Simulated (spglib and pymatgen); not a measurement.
## Nb₂SnC: one structure

Space group P6₃/mmc (No. 194); a = 3.283 Å, b = 3.283 Å, c = 13.769 Å, α = 90.00°, β = 90.00°, γ = 120.00°

```json
[
 {"atom": "Nb", "site": "4f", "symmetry": "3m.", "x": "0.3333", "y": "0.6667", "z": "0.0833"},
 {"atom": "Sn", "site": "2d", "symmetry": "-6m2", "x": "0.6667", "y": "0.3333", "z": "0.2500"},
 {"atom": "C", "site": "2a", "symmetry": "-3m.", "x": "0.0000", "y": "0.0000", "z": "0.0000"}
]
```

Question: Which lines does a powder of this crystal give with Fe Kα radiation (λ = 1.93735 Å)?

Answer: Simulated powder pattern, Fe Kα, λ = 1.93735 Å (kinematic, ideal powder, no thermal factors, no anomalous dispersion; the 30 strongest lines at most, above 1 %, up to 2θ = 90°):

| 2θ (°) | I/Imax (%) | hkl |
|---|---|---|
| 39.84 | 23 | (1 0 -1 0) |
| 47.25 | 100 | (1 0 -1 3) |
| 49.94 | 18 | (0006) |
| 65.70 | 14 | (1 0 -1 6) |
| 72.33 | 21 | (1 1 -2 0) |
| 85.90 | 2.9 | (2 0 -2 0) |

The structure is the DFT-relaxed one (GGA, GGA+U or r2SCAN) of Materials Project entry mp-5443. By spglib and pymatgen, symprec 0.01 Å.
